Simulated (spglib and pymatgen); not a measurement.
## Dy$_{5}$BiPd$_{2}$: a form to analyse

Space group I4/mcm (No. 140); a = 7.807 Å, b = 7.807 Å, c = 13.628 Å, α = 90.00°, β = 90.00°, γ = 90.00°

```
atom  site  symmetry       x       y       z
----  ----  --------  ------  ------  ------
Dy      4c     4/m..  0.0000  0.0000  0.0000
Dy     16l       ..m  0.3459  0.1541  0.1397
Bi      4a       422  0.0000  0.0000  0.2500
Pd      8h      m.2m  0.1369  0.3631  0.0000
```

Q: Compute the powder pattern for Cu Kα radiation (λ = 1.54184 Å).

A: Simulated powder pattern, Cu Kα, λ = 1.54184 Å (kinematic, ideal powder, no thermal factors, no anomalous dispersion; the 30 strongest lines at most, above 1 %, up to 2θ = 90°):

```json
[
 {"2θ (°)": "20.71", "I/Imax (%)": "4.3", "hkl": "(112)"},
 {"2θ (°)": "26.35", "I/Imax (%)": "10", "hkl": "(211)"},
 {"2θ (°)": "30.84", "I/Imax (%)": "34", "hkl": "(114)"},
 {"2θ (°)": "32.34", "I/Imax (%)": "100", "hkl": "(213)"},
 {"2θ (°)": "32.44", "I/Imax (%)": "14", "hkl": "(220)"},
 {"2θ (°)": "34.96", "I/Imax (%)": "34", "hkl": "(204)"},
 {"2θ (°)": "36.39", "I/Imax (%)": "73", "hkl": "(310)"},
 {"2θ (°)": "39.68", "I/Imax (%)": "5.3", "hkl": "(006)"},
 {"2θ (°)": "42.05", "I/Imax (%)": "14", "hkl": "(215)"},
 {"2θ (°)": "42.13", "I/Imax (%)": "6.0", "hkl": "(224)"},
 {"2θ (°)": "43.06", "I/Imax (%)": "3.9", "hkl": "(116)"},
 {"2θ (°)": "46.46", "I/Imax (%)": "5.8", "hkl": "(323)"},
 {"2θ (°)": "52.35", "I/Imax (%)": "9.3", "hkl": "(413)"},
 {"2θ (°)": "52.41", "I/Imax (%)": "12", "hkl": "(420)"},
 {"2θ (°)": "53.81", "I/Imax (%)": "9.3", "hkl": "(008)"},
 {"2θ (°)": "53.92", "I/Imax (%)": "7.4", "hkl": "(217)"},
 {"2θ (°)": "54.16", "I/Imax (%)": "12", "hkl": "(404)"},
 {"2θ (°)": "54.93", "I/Imax (%)": "4.1", "hkl": "(316)"},
 {"2θ (°)": "56.87", "I/Imax (%)": "18", "hkl": "(334)"},
 {"2θ (°)": "62.77", "I/Imax (%)": "5.3", "hkl": "(406)"},
 {"2θ (°)": "64.25", "I/Imax (%)": "3.7", "hkl": "(228)"},
 {"2θ (°)": "65.25", "I/Imax (%)": "5.0", "hkl": "(336)"},
 {"2θ (°)": "66.71", "I/Imax (%)": "20", "hkl": "(318)"},
 {"2θ (°)": "67.01", "I/Imax (%)": "7.6", "hkl": "(514)"},
 {"2θ (°)": "67.86", "I/Imax (%)": "17", "hkl": "(523)"},
 {"2θ (°)": "67.92", "I/Imax (%)": "7.0", "hkl": "(440)"},
 {"2θ (°)": "72.66", "I/Imax (%)": "7.3", "hkl": "(600)"},
 {"2θ (°)": "78.44", "I/Imax (%)": "6.2", "hkl": "(428)"},
 {"2θ (°)": "82.64", "I/Imax (%)": "7.9", "hkl": "(2 1 11)"},
 {"2θ (°)": "83.25", "I/Imax (%)": "5.9", "hkl": "(624)"}
]
```

Structure: Materials Project mp-1212882, relaxed with DFT. Worked out with spglib and pymatgen to 0.01 Å.
